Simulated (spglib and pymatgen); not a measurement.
**Eu(GePt)₂: a form to analyse**

Eu(GePt)2: monoclinic, a = 4.4075 Å, b = 4.4013 Å, c = 9.9278 Å, α = 90.00°, β = 90.33°, γ = 90.00°.

Compute d for (3 3 -1) and (201) and their interplanar angle.

d(3 3 -1) = 1.033 Å, d(201) = 2.149 Å, angle between normals 48.4°; both lie in the zone [3 -5 -6].

Compute d for (3 -2 2) and (2 3 -1) and their interplanar angle.

d(3 -2 2) = 1.185 Å, d(2 3 -1) = 1.213 Å, angle between normals 91.7°; both lie in the zone [-4 7 13].

Give the spacings of the planes (-2 3 0) and (012) and the angle between them.

d(-2 3 0) = 1.221 Å, d(012) = 3.293 Å, angle between normals 51.6°; both lie in the zone [3 2 -1].

Structure: Materials Project mp-1080180, relaxed with DFT. Worked out with spglib and pymatgen to 0.01 Å.
